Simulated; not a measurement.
Molecule: SiF, net charge 1, singlet state. 
Structure (B3LYP-D3(BJ)/def2-TZVP minimum search):
```
Si
F 1 1.5423
```
Charge +1, spin multiplicity 1.

Problem. Give the harmonic wavenumbers at B3LYP-D3(BJ)/def2-TZVP (finite differences of forces, unscaled).

Solution. 1021 cm⁻¹. Zero-point energy 1.5 kcal/mol.

Problem. From these and the geometry, give the ideal-gas thermochemistry at 298.15 K and 1 atm (rigid rotor, harmonic oscillator).

Solution. Point group C∞v, rotational symmetry number 1. Rotational constants 18.75, 18.75 GHz. S(trans) 37.47, S(rot) 13.52, S(vib) 0.09, S(elec, spin only) 0.00, S 51.1 cal/(mol K). H(298) - H(0) 2.10 kcal/mol; G - E(el) -11.7 kcal/mol.
